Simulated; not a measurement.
# Pt(111) / 1 layer Rh(111) / Pt(111): resistance against film thickness

Wanted: interface resistance and thickness dependence for Pt(111) / 1 layer Rh(111) / Pt(111).

Calculated with an electronic-structure code; plane-wave DFT, LDA, PAW files; ballistic transport by layer matching (Landauer), zero bias; PAW set soft_1, in the first sound run; inputs show where later runs differ.

## Step 1: The structure

The cell holds 9 atoms: 8 Pt and 1 Rh. Cell: a = 2.773 Å, b = 2.773 Å, c = 20.179 Å, α = 90.0°, β = 90.0°, γ = 120.0°. It derives from Pt and Rh. Regions: lead, 8 atoms (8 Pt); films, 1 atom (1 Rh). The structure is stacked along c, and the current runs across the ab planes.

## Step 2: With 1 layer

The film is laid into the lead at the lead's in-plane lattice, and the cell closes on the lead's own image. The mesh across the current, 30×30, is finer than the density's, because channels open and close sharply across the zone. Energies from -1 to 1 eV in steps of 0.036 eV cover the slope of the Fermi function at 300 K, so the program can form a conductance.

The input, input.yaml:

```yaml
crystal:
  lattice:
    - [2.7731313745, 0.0, 0.0]
    - [-1.3865656872, 2.4016022183, 0.0]
    - [0.0, 0.0, 20.1788360285]
  atoms:
    - { symbol: Pt, position: [0.0, 0.0, 0.0561046307] }
    - { symbol: Pt, position: [0.3333333333, 0.6666666667, 0.168313892] }
    - { symbol: Pt, position: [0.6666666667, 0.3333333333, 0.2805231534] }
    - { symbol: Pt, position: [0.0, 0.0, 0.3927324147] }
    - { symbol: Rh, position: [0.3333333333, 0.6666666667, 0.5] }
    - { symbol: Pt, position: [0.6666666667, 0.3333333333, 0.6072675853] }
    - { symbol: Pt, position: [0.0, 0.0, 0.7194768466] }
    - { symbol: Pt, position: [0.3333333333, 0.6666666667, 0.831686108] }
    - { symbol: Pt, position: [0.6666666667, 0.3333333333, 0.9438953693] }
kpoints:
  mp_grid: { grid: [15, 15, 2] }
hamiltonian:
  xc: lda
  pseudopotentials: { kind: paw, paw: { folder: soft_1 }, xc_functional: pbe }
scf:
  occupations: { method: fermi_dirac, width: 0.1 }
output:
  transmission: { leads: [[0, 1]], kmesh: [30, 30], e_range: [-1.0, 1.0], de: 0.036 }
  write_potential: true
  write_density: true
  volumetric_format: npy
  elf: true
```

On the command line:

```bash
dft run input.yaml --threads 4 --pin off --max-ram 8192MiB --backend cpu --events-out ev --progress --plain --runs-dir out
```

Numbers of over 12 decimals in the logs are rounded to 6 here.

Output:

```text
Engine: dft, aarch64-unknown-linux-gnu
Pseudopotentials: kind: paw
Pseudopotential: Pt, paw, valence charge 18, recommended cutoff 420 eV (normal), soft_1/Pt.paw
Pseudopotential: Rh, paw, valence charge 17, recommended cutoff 420 eV (normal), soft_1/Rh.paw
Functional definition: SPW92
  exchange = slater_x
  correlation = pw_c
Crystal: 9 atoms, lattice volume = 134.390 Å³
Basis set: ecut = 420 eV, 2647 PW (Γ)
Bands: 97, of which v1, the nominal top of the filled ones, is band 81 counted from 1 (80 counted from 0)
Symmetry: 12 space group operations
Space group: P-3m1 (ITA 164), of the structure as read, at distance tolerance 5.1e-5 Å
k-points: 54 of 450
Non-local potential: Pt, projectors of the file, l = 0: 3, l = 1: 2, l = 2: 2, l = 3: 1
Non-local potential: Rh, projectors of the file, l = 0: 3, l = 1: 2, l = 2: 2, l = 3: 1
PAW form: soft (Blöchl's): semilocal exchange-correlation on the pseudo side does not see the compensation charge
PAW frozen core: Pt, regenerated for the run's functional, and the local potential with it (the file was generated under x = pbe(κ = 0.804, μ = 0.219515), c = pbe(β = 0.066725))
PAW frozen core: Rh, regenerated for the run's functional, and the local potential with it (the file was generated under x = pbe(κ = 0.804, μ = 0.219515), c = pbe(β = 0.066725))
PAW one-centre angular grid: Pt, 590 points (default); XC on 64 Gauss nodes
PAW one-centre angular grid: Rh, 590 points (default); XC on 64 Gauss nodes
Initial density: superposition of atomic densities (chi_scale 0.1, normalization cell)
Initial wavefunctions: pseudopotential atomic-orbital guess
Functional: x = slater, c = lda
SCF iter   1: F=—  HF=-104253.629174 eV  |F-HF|=—  |Δ(HF+E_count)|=         —  Δρ=1.05e-1  dr2=6.55e1  ethr=3.10e-3  ⟨swp⟩=5.3  Hψ=16156  notcnv=0  defer=101
preconditioner: auto → Kerker (q_TF=auto, 2.812 Å⁻¹)  [metal: Δε(μ)=0.010 eV  Ē_g=8.648 eV  σ=0.100 eV  W_gap=0.03  n_scr=60 (ndim 8)  ℏωp=30.2 eV  f_vac=0.000  D(μ)=14.43/eV (n_scr^D=166)]
SCF iter   2: F=—  HF=-104250.236167 eV  |F-HF|=—  |Δ(HF+E_count)|=    3.39e0  Δρ=5.33e-2  dr2=2.10e1  ethr=3.10e-3  ⟨swp⟩=2.0  Hψ=8754  notcnv=0  defer=228
SCF iter   3: F=—  HF=-104249.097130 eV  |F-HF|=—  |Δ(HF+E_count)|=    1.14e0  Δρ=7.36e-3  dr2=2.97e-1  ethr=3.10e-3  ⟨swp⟩=2.1  Hψ=7882  notcnv=0  defer=228
SCF iter   4: F=—  HF=-104249.079638 eV  |F-HF|=—  |Δ(HF+E_count)|=   1.75e-2  Δρ=2.62e-3  dr2=2.33e-1  ethr=1.85e-4  ⟨swp⟩=1.1  Hψ=6061  notcnv=0  defer=222
SCF iter   5: F=—  HF=-104249.077760 eV  |F-HF|=—  |Δ(HF+E_count)|=   1.88e-3  Δρ=9.96e-4  dr2=3.57e-2  ethr=1.45e-4  ⟨swp⟩=1.0  Hψ=4985  notcnv=0  defer=222
SCF iter   6: F=—  HF=-104249.077372 eV  |F-HF|=—  |Δ(HF+E_count)|=   3.88e-4  Δρ=2.17e-4  dr2=9.29e-4  ethr=2.22e-5  ⟨swp⟩=1.0  Hψ=4985  notcnv=0  defer=222
SCF iter   7: F=—  HF=-104249.077350 eV  |F-HF|=—  |Δ(HF+E_count)|=   2.27e-5  Δρ=5.08e-5  dr2=5.02e-5  ethr=5.77e-7  ⟨swp⟩=1.0  Hψ=4985  notcnv=0  defer=222
SCF iter   8: F=—  HF=-104249.077354 eV  |F-HF|=—  |Δ(HF+E_count)|=   3.96e-6  Δρ=2.01e-5  dr2=4.03e-6  ethr=3.12e-8  ⟨swp⟩=1.0  Hψ=4986  notcnv=0  defer=222
SCF iter   9: F=—  HF=-104249.077354 eV  |F-HF|=—  |Δ(HF+E_count)|=   8.96e-8  Δρ=5.05e-6  dr2=1.74e-7  ethr=2.50e-9  ⟨swp⟩=1.1  Hψ=4990  notcnv=0  defer=222
SCF iter  10: F=-104249.077354 eV  HF=-104249.077354 eV  |F-HF|=3.87e-9  |Δ(HF+E_count)|=   8.53e-9  Δρ=1.18e-6  dr2=4.53e-9  ethr=6.21e-11  ⟨swp⟩=8.5  Hψ=12970  notcnv=0
SCF 1 converged in 10 iterations: F = -104249.077354 eV  dr2 = 4.53e-9
  greatest PAW one-centre occupation: 1.000 electrons in one spin orbital (limit 2), on the Pt atom at site 5 (counted from 0), in its partial waves of l = 0
transmission: 328 of 3276 steps passed
transmission: 656 of 3276 steps passed
[...]
transmission: 3276 of 3276 steps passed
SCF converged after 10 iterations
Free energy (F): -104249.077354 eV
Harris-Foulkes:  -104249.077354 eV  (|F-HF|=3.87e-9)
Internal energy: -104248.586357 eV  (E = F + TS)
E sigma→0 (E₀):  -104248.831856 eV
Entropy (-TS):   -0.490996 eV (-54.555 meV/atom)
Fermi energy:    22.965307 eV
--- Per-component energies (eV) ---
  E_band       = -1174.299277
  E_kinetic    = 5314.677658
  E_local      = -12935.731711  (includes V_loc(G=0)·N_el)
  E_nonlocal   = 1992.427567
  E_hartree    = 4879.980567
  E_xc         = -2050.218118
  E_vxc        = -2423.484859  (∫ρ·V_xc dr)
  E_paw        = -77134.678125  (= ΣΔE_a)
  E_vpaw       = -2882.157117  (= ΣTr[D̂ρ^β])
  E_aug_tail   = 0.009264  (compensation charges beyond the density's cutoff)
  E_ewald      = -24319.387206
  E_core_change = 4.333747  (= ΣΔE_core)
  E_smearing   = -0.490996  (= −TS)
  E_closure    = 0.000000  (closes the sum)
  Σ components = -104249.077354   (vs F -104249.077354, Δ=0.00e0)
--- Band table (eV; the first three rows and the last of 54) ---
  k-point 0: bands = [... 77 lower, 21.3537, 21.5893, 21.5893, 21.9527, 22.0749, 22.0749, 22.2478, 22.2478, ... 12 higher]
  k-point 1: bands = [... 77 lower, 21.5170, 21.5170, 21.6227, 21.6227, 21.8012, 21.8012, 22.5334, 22.5334, ... 12 higher]
  k-point 2: bands = [... 77 lower, 21.4428, 21.5355, 21.5548, 21.7006, 21.8224, 21.8550, 22.1910, 22.4671, ... 12 higher]
  k-point 53: bands = [... 77 lower, 22.6299, 22.8520, 22.8520, 23.0336, 27.3735, 27.3735, 27.3815, 27.3815, ... 12 higher]
--- Transmission ---
  basis      : 61 plane waves across, 36 finite elements along
  points     : 91, standing for a mesh of 30 x 30
  filling    : by the input's occupations and mesh, since the crystals that have channels conduct as metals do. If one of these is a semiconductor, that mesh has misplaced its level
  energies   : 56 from -1.000000 to 0.980000 eV about the Fermi level, 0.036000 eV apart; the leads are filled to 0.000000 eV, and channels, transmission and decay are at 0.008000 eV
  crystal 0  : Pt1, at the sites [0, 1], period 2.2643 Å, over 18.11 Å; its Hamiltonian steps by up to 1.2 meV
    offset         : up to 0.0000 Å between an atom of the period and one for which it stands
    filled         : 13.2 meV over the level at which it is neutral
    channels       : 1.788889e0 a spin
    conductance    : 2.0335e15 S/m² at 300 K; may be off by some 0.0 % by where its bands' edges are placed, 2.8 % from the k-mesh, 2.0 % from the distance to neutral
    slowest decay  : 0.0723 /Å at (0.3333, 0.3000)
  junction   : crystal 0 to crystal 0, 0.70 to 18.61 Å
    transmission   : 1.240078e0 a spin
    conductance    : 1.4397e15 S/m² at 300 K (1.4495e15 on every other point, 1.4322e15 on every other energy)
    error estimate : 0.5 % from the energy spacing and 0.0 % from band edges of the leads and from resonances (wavevectors taken as independent; lower de), 2.5 % from the k-mesh, 2.0 % from the steps of its leads' Hamiltonians or their offsets (lay more layers), 1.8 % from the distance to neutral
    resistance     : 2.0285e-4 Ω µm² beyond half of each lead's own
```

Elapsed: 2.3 min, on 4 threads of Arm Neoverse V1, shared host; peak memory 0.83 GiB; 7.1 min of CPU time.

Reading the cycles: dr2 is the Hartree energy of the density residual (eV), the measure of convergence; HF is the Harris–Foulkes estimate of the energy, which meets the free energy F at convergence.

This step gave:

* free energy: -104249.0774 eV
* energy at zero smearing: -104248.8319 eV
* Fermi energy: 22.97 eV
* cell area: 6.660 Å²
* step of the lead's potential: 1.2 meV
* ballistic conductance of the lead: 2.03e15 S/m²
* estimated errors of the lead's conductance: 0, 2.8, 2 % (band edges, k-mesh, distance from neutral)
* lead conductance per cell: 1.748 G₀
* conductance of the junction: 1.44e15 S/m²
* junction conductance per cell: 1.238 G₀
* estimated errors of the junction's conductance: 0.5, 0, 2.5, 2, 1.8 % (energy step, band edges, k-mesh, leads' steps, distance from neutral)
* area resistance that the stack adds (contact term taken off, spin by spin): 0.2029 fΩ m²

Per spin. The transmission, zone mean by energy, zero at the Fermi level:

```
energy (eV)  transmission, zone mean
     -1.000                     1.22
     -0.964                     1.22
     -0.892                     1.22
     -0.856                     1.26
     -0.784                     1.28
     -0.748                     1.28
     -0.676                     1.31
     -0.640                     1.34
     -0.568                     1.37
     -0.532                     1.38
     -0.460                     1.39
     -0.424                     1.39
     -0.352                     1.42
     -0.316                     1.43
     -0.244                     1.44
     -0.208                     1.46
     -0.172                     1.49
     -0.136                     1.45
     -0.100                     1.41
     -0.028                     1.28
      0.008                     1.24
      0.080                     1.11
      0.116                     1.02
      0.188                    0.929
      0.224                    0.882
      0.296                    0.784
      0.332                    0.761
      0.404                    0.721
      0.440                    0.646
      0.512                    0.601
      0.548                    0.595
      0.620                    0.635
      0.656                    0.638
      0.728                    0.651
      0.764                    0.659
      0.836                    0.672
      0.872                    0.669
      0.944                    0.647
      0.980                    0.646
```

Per spin. Table of open channels, zone mean, lead by energy, zero at the Fermi level:

```
energy (eV)  open channels, zone mean, lead
     -1.000                            1.59
     -0.928                            1.51
     -0.856                            1.57
     -0.784                             1.6
     -0.712                            1.63
     -0.676                            1.62
     -0.604                            1.73
     -0.532                            1.75
     -0.460                            1.75
     -0.388                            1.74
     -0.316                            1.81
     -0.244                            1.97
     -0.172                            2.10
     -0.100                            1.96
     -0.028                            1.82
      0.008                            1.79
      0.080                            1.50
      0.152                            1.34
      0.224                            1.19
      0.296                            1.06
      0.368                            0.91
      0.440                           0.883
      0.512                           0.623
      0.584                           0.643
      0.656                            0.67
      0.692                            0.67
      0.764                           0.737
      0.836                            0.71
      0.908                           0.683
      0.980                           0.697
```

Transmission over k1 and k2. At 0.0080 eV from the Fermi level.

Ten even steps from '0' (0.00) to '9' (2.52), each cell a mean:
```
676555678776545863124456544312
458755675556557964213334233322
564775653114565774554431000334
665656654333356656466544000235
678655665333345665667666220246
678334455543335654443786533336
678213334553335553332267654335
667533333455334553333237765313
364654333334443543333245645311
555755544433343433344455655554
479876665555443234455556667797
655665655544333434344455565765
422455654333334434432333345635
520356763333334543454333334666
643345684123335553345543331286
653334668623345553334555332287
664303466776556654333456555587
654100044667565665333245665656
643300013456546755532145656736
323333033332356876663346666775
520344554441146964467887754686
453356666655246464466676665347
```
Columns: k1 (b1) from -0.5 to 0.467; rows upwards: k2 (b2) from -0.5 to 0.467.

Open channels over k1 and k2. At 0.0080 eV from the Fermi level.

Ten even steps from '0' (0.00) to '9' (3.00), each cell a mean:
```
999655779777559996355569665535
688865886668558986553364445335
663976665336667794665365006536
665666664333366666476664100366
669666666333346666678668524368
699363666633336666364897666567
669333335664336663333377664336
669553333466536663333357866536
663663433335666663333346645644
884866644444666664444466666688
799966666666666666666666667999
999686666555556666655555666959
644654664333336666653333446636
653665965333336663665333336686
663356685333336663356643333396
665556669735356663334665535398
696353697787666663333366666697
666300156668566666333356666676
664540056466548666553356666836
653353346335567995574447758977
843446686444369984488898844699
795666676666569796666676666679
```
Columns: k1 (b1) from -0.5 to 0.467; rows upwards: k2 (b2) from -0.5 to 0.467.

Electrostatic potential energy in the ca plane at fractional y = 0.667, with atoms of Pt and Rh within 0.2 Å of it. With pseudopotentials it is smooth inside the atoms' cores, unlike the true potential.

Values in eV, 5 rows by 16 columns, each cell a mean:
```
 -1  23  21  23  -1  13   7   5  23  22  18  -4  19  -4  18  22
 10  21   3  20   9  18  14  13  16   8  20   7  22   8  20   8
 23   8 -41   7  22  24  24  23  -9 -32  20  22  25  22  22 -29
 24   4 -45   4  24  25  25  23 -15 -38  19  24  26  24  21 -35
 14  17 -13  17  15  21  18  17   9  -5  21  15  23  13  21  -4
```
Columns run along c (16.0 Å, from fractional 0.05 to 0.84 of the cell; values clipped at the 3rd and 97th percentile), rows up along a (2.8 Å). Atoms in or near the plane, at fractional coordinates: Pt at (0.17, 0.33), Rh at (0.50, 0.33), Pt at (0.83, 0.33).

Valence density in the ca plane at fractional y = 0.667, with atoms of Pt and Rh within 0.2 Å of it. It is the smooth field of the valence electrons, not physical close to the nuclei.

Ten steps, logarithmic in the rise over the least value, from '0' (0 e/Å³) to '9' (12 e/Å³), each cell a mean:
```
65311222112455422356531122112355422356531122
55311222112455422355431122212355422355531122
44212455322344321244322345422344321244421245
22124688631222210122212578742223210122212478
11125899742111100011113799852111100011112689
11125899742111100011113799852111100011112689
22124788631222110122212688742222210122212478
44212455421344321244322355422244321244421245
```
Columns run along c (16.0 Å, from fractional 0.05 to 0.84 of the cell), rows up along a (2.8 Å). Atoms in or near the plane, at fractional coordinates: Pt at (0.17, 0.33), Rh at (0.50, 0.33), Pt at (0.83, 0.33).

ELF in the ca plane at fractional y = 0.667, with atoms of Pt and Rh within 0.2 Å of it. It is the smooth field of the valence electrons, not physical close to the nuclei.

Ten even steps from '0' (0.13) to '9' (0.74), each cell a mean:
```
44311122111344322245421111112344322234421122
44211122111354322245421111112344322234421122
33212344211233211233221133212233211233321234
21123666522122110122221477621222110112112366
11114677631111100011211699841111100011112477
11114677631111100011111699841111100011112477
22123666521122100122221478621222110112112366
33212344321233211233221234312233211233221234
```
Columns run along c (16.0 Å, from fractional 0.05 to 0.84 of the cell), rows up along a (2.8 Å). Atoms in or near the plane, at fractional coordinates: Pt at (0.17, 0.33), Rh at (0.50, 0.33), Pt at (0.83, 0.33).

The lead's potential steps by 1.2 meV from period to period, small in itself. The program estimates the junction's conductance to 2.5 % from the k-mesh, 1.8 % from the leads' distance from neutral and 2 % from their steps.

By hand: 1/G − 1/G_lead = 1/1.440 − 1/2.034 = 0.203 fΩ m² with G in 10¹⁵ S/m².

## Step 3: With 3 layers, k-mesh 15×15×1, film layers 3

The stack now holds 3 film layers; the k-mesh follows the cell, and the energies span -0.27 to 0.27 eV.

System of this step: Pt(111) / 3 layers Rh(111) / Pt(111). The cell holds 12 atoms: 9 Pt and 3 Rh. Cell: a = 2.773 Å, b = 2.773 Å, c = 26.573 Å, α = 90.0°, β = 90.0°, γ = 120.0°. It derives from Pt and Rh. Regions: lead, 9 atoms (9 Pt); films, 3 atoms (3 Rh). The structure is stacked along c, and the current runs across the ab planes.

The input, input.yaml:

```yaml
crystal:
  lattice:
    - [2.7731313745, 0.0, 0.0]
    - [-1.3865656872, 2.4016022183, 0.0]
    - [0.0, 0.0, 26.5727237999]
  atoms:
    - { symbol: Pt, position: [0.0, 0.0, 0.0426048211] }
    - { symbol: Pt, position: [0.3333333333, 0.6666666667, 0.1278144632] }
    - { symbol: Pt, position: [0.6666666667, 0.3333333333, 0.2130241054] }
    - { symbol: Pt, position: [0.0, 0.0, 0.2982337475] }
    - { symbol: Rh, position: [0.3333333333, 0.6666666667, 0.379690772] }
    - { symbol: Rh, position: [0.6666666667, 0.3333333333, 0.4573951789] }
    - { symbol: Rh, position: [0.0, 0.0, 0.5350995858] }
    - { symbol: Pt, position: [0.3333333333, 0.6666666667, 0.6165566104] }
    - { symbol: Pt, position: [0.6666666667, 0.3333333333, 0.7017662525] }
    - { symbol: Pt, position: [0.0, 0.0, 0.7869758946] }
    - { symbol: Pt, position: [0.3333333333, 0.6666666667, 0.8721855368] }
    - { symbol: Pt, position: [0.6666666667, 0.3333333333, 0.9573951789] }
kpoints:
  mp_grid: { grid: [15, 15, 1] }
hamiltonian:
  xc: lda
  pseudopotentials: { kind: paw, paw: { folder: soft_1 }, xc_functional: pbe }
scf:
  occupations: { method: fermi_dirac, width: 0.1 }
output:
  transmission:
    leads: [[0, 1]]
    kmesh: [30, 30]
    e_range: [-0.27, 0.27]
    de: 0.036
  write_potential: true
  write_density: true
  volumetric_format: npy
```

Output:

```text
[...]
Crystal: 12 atoms, lattice volume = 176.973 Å³
Basis set: ecut = 420 eV, 3497 PW (Γ)
Bands: 128, of which v1, the nominal top of the filled ones, is band 107 counted from 1 (106 counted from 0)
Symmetry: 12 space group operations
[...]
k-points: 27 of 225
[...]
--- Transmission ---
  basis      : 61 plane waves across, 48 finite elements along
  points     : 91, standing for a mesh of 30 x 30
[...]
filled         : 15.3 meV over the level at which it is neutral
    channels       : 1.678889e0 a spin
[...]
slowest decay  : 0.0471 /Å at (0.3667, 0.2667)
  junction   : crystal 0 to crystal 0, -0.70 to 23.61 Å
    transmission   : 1.143930e0 a spin
[...]
resistance     : 2.5306e-4 Ω µm² beyond half of each lead's own
[key lines of the parts left out:]
SCF converged after 11 iterations
Free energy (F): -129052.627744 eV
Fermi energy:    22.827946 eV
```

The job ended after 73 s (4 threads; peak memory 0.94 GiB; 4 min of CPU time).

Numbers from this step:

* free energy: -129052.6277 eV
* energy at zero smearing: -129052.3151 eV
* Fermi energy: 22.83 eV
* step of the lead's potential: 3 meV
* estimated errors of the lead's conductance: 0, 2.8, 2.3 % (band edges, k-mesh, distance from neutral)
* lead conductance per cell: 1.742 G₀
* conductance of the junction: 1.34e15 S/m²
* junction conductance per cell: 1.152 G₀
* estimated errors of the junction's conductance: 0.3, 0.2, 2.4, 1.6, 1.5 % (energy step, band edges, k-mesh, leads' steps, distance from neutral)
* area resistance that the stack adds (contact term taken off, spin by spin): 0.2531 fΩ m²

Per spin. The transmission, zone mean by energy, zero at the Fermi level:

```
energy (eV)  transmission, zone mean
     -0.270                     1.32
     -0.234                     1.35
     -0.198                     1.34
     -0.162                     1.35
     -0.126                     1.32
     -0.090                     1.28
     -0.054                     1.20
     -0.018                     1.17
      0.018                     1.14
      0.054                     1.10
      0.090                     1.04
      0.126                     1.01
      0.162                    0.975
      0.198                    0.936
      0.234                    0.886
      0.270                    0.833
```

The conductance of the junction is 1.3e15 S/m², 6.9 % under the 1.4e15 S/m² of the last finished run.

(Continued in part 2 of 3.)

[Logs are printed without paths, hosts, clocks, repeated set-up lines and the standing remarks that a program may print on its own settings, such as how far it seeks lower states.]

[Hosts, paths, dates, database ids (printed as entryN), source tags and the programs' standing remarks are cut or masked in the printed files.]
